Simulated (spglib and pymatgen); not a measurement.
GdAl2 in Fd-3m

Space group Fd-3m, origin choice 1 (No. 227); a = 7.8844 Å, b = 7.8844 Å, c = 7.8844 Å, α = 90.00°, β = 90.00°, γ = 90.00°

```csv
atom,site,symmetry,x,y,z
Gd,8b,-43m,0.5000,0.5000,0.5000
Al,16c,.-3m,0.1250,0.1250,0.1250
```

### Question
How many optical modes are there at Γ, of which symmetry, and which show in IR and Raman spectra?

### Answer
Point group m-3m, 6 atoms in the primitive cell, 18 modes. Γ = T2g + A2u + Eu + 3T1u + T2u. Acoustic: T1u. IR active: 2T1u. Raman active: T2g. Silent: A2u + Eu + T2u. (Labels as in phonopy's character tables, standard setting.)

Structure: Materials Project mp-19923, relaxed with DFT. By spglib and pymatgen, symprec 0.01 Å.
